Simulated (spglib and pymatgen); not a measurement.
Space group P-62m (No. 189); a = 7.5809 Å, b = 7.5809 Å, c = 4.0552 Å, α = 90.00°, β = 90.00°, γ = 120.00°

| atom | site | symmetry | x | y | z |
|---|---|---|---|---|---|
| Nd | 3g | m2m | 0.4103 | 0.4103 | 0.5000 |
| In | 3f | m2m | 0.0000 | 0.2499 | 0.0000 |
| Rh | 1b | -62m | 0.0000 | 0.0000 | 0.5000 |
| Rh | 2c | -6.. | 0.3333 | 0.6667 | 0.0000 |

Question: Describe the stacking of atomic layers parallel to (101) and the surface mesh of an ideal cut.

Answer: Surface mesh 7.581 Å × 8.597 Å, angle 116.2°, area 58.50 Å². The stacking repeats (up to a lateral shift) every 3.450 Å. Layers (atoms within 0.1 Å grouped), per mesh:

```
layer  height (Å)  atoms  gap to next (Å)
-----  ----------  -----  ---------------
1            0.00  Nd Rh             0.58
2            0.58     Rh             0.29
3            0.86     In             0.55
4            1.42     Nd             0.31
5            1.73     In             0.31
6            2.03     Nd             0.55
7            2.59     In             0.29
8            2.88     Rh             0.58
```

Coordinates from mp-31330 of the Materials Project (computed, not measured). By spglib and pymatgen, symprec 0.01 Å.
